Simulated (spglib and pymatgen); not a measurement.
Film: TlPd2, Pnma (No. 62), a = 5.8536 Å, b = 4.2671 Å, c = 8.6001 Å, α = β = γ = 90.00°.

Substrate: Cu, Fm-3m (No. 225), a = b = c = 3.5774 Å, α = β = γ = 90.00°; face (001).

**Question.** Find a small coincidence cell for low-index faces of TlPd2 on Cu (001), and its misfit.

**Answer.** This is not unique; one that fits is lattice matching after Zur and McGill, cells up to 250 Å², about 3 % in length and 1 % in angle, strain as put on the film; geometry alone, chemistry at the interface ignored.

| film face | film meshes | substrate meshes | area (Å²) | side 1 (Å) | side 2 (Å) | angle (°) | strain 1 (%) | strain 2 (%) |
|---|---|---|---|---|---|---|---|---|
| (100) | 6 | 35 | 224.0 | 12.65 | 17.71 | 90.0 | -1.2 | +2.9 |
| (010) | none | – | – | – | – | – | – | – |
| (001) | 5 | 20 | 128.0 | 10.43 | 12.65 | 76.0 | +0.8 | +1.5 |
| (110) | 3 | 28 | 179.2 | 7.15 | 25.04 | 90.0 | -1.2 | -2.9 |

Cu: The structure is the DFT-relaxed one (GGA, GGA+U or r2SCAN) of Materials Project entry mp-30.

Coordinates from mp-1101944 of the Materials Project (computed, not measured). Worked out with spglib and pymatgen to 0.01 Å.
